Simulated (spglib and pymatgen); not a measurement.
**SrLa2Al2O7: a form to analyse**

```yaml
crystal:
  lattice:
    - [-1.89174, 1.89174, 10.33390]
    - [1.89174, -1.89174, 10.33390]
    - [1.89174, 1.89174, -10.33390]
  atoms:
    - { symbol: Sr, position: [0.50000, 0.50000, 0.00000] }
    - { symbol: La, position: [0.68046, 0.68046, 0.00000] }
    - { symbol: La, position: [0.31954, 0.31954, 0.00000] }
    - { symbol: Al, position: [0.91011, 0.91011, 0.00000] }
    - { symbol: Al, position: [0.08989, 0.08989, 0.00000] }
    - { symbol: O, position: [0.90034, 0.40034, 0.50000] }
    - { symbol: O, position: [0.09966, 0.59966, 0.50000] }
    - { symbol: O, position: [0.40034, 0.90034, 0.50000] }
    - { symbol: O, position: [0.59966, 0.09966, 0.50000] }
    - { symbol: O, position: [0.79850, 0.79850, 0.00000] }
    - { symbol: O, position: [0.20150, 0.20150, 0.00000] }
    - { symbol: O, position: [0.00000, 0.00000, 0.00000] }
```

Problem. Give it as an XYZ file.

Solution. 
```xyz
12
Lattice="-1.8917 1.8917 10.3339 1.8917 -1.8917 10.3339 1.8917 1.8917 -10.3339" Properties=species:S:1:pos:R:3 pbc="T T T"
Sr     0.0000     0.0000    10.3339
La     0.0000     0.0000    14.0636
La     0.0000     0.0000     6.6042
Al     0.0000     0.0000    18.8100
Al     0.0000     0.0000     1.8578
O      0.0000     1.8917     8.2742
O      1.8917     0.0000     2.0598
O      1.8917     0.0000     8.2742
O      0.0000     1.8917     2.0598
O      0.0000     0.0000    16.5032
O      0.0000     0.0000     4.1646
O      0.0000     0.0000     0.0000
```

The structure is the DFT-relaxed one (GGA, GGA+U or r2SCAN) of Materials Project entry mp-1218238. Worked out with spglib and pymatgen to 0.01 Å.
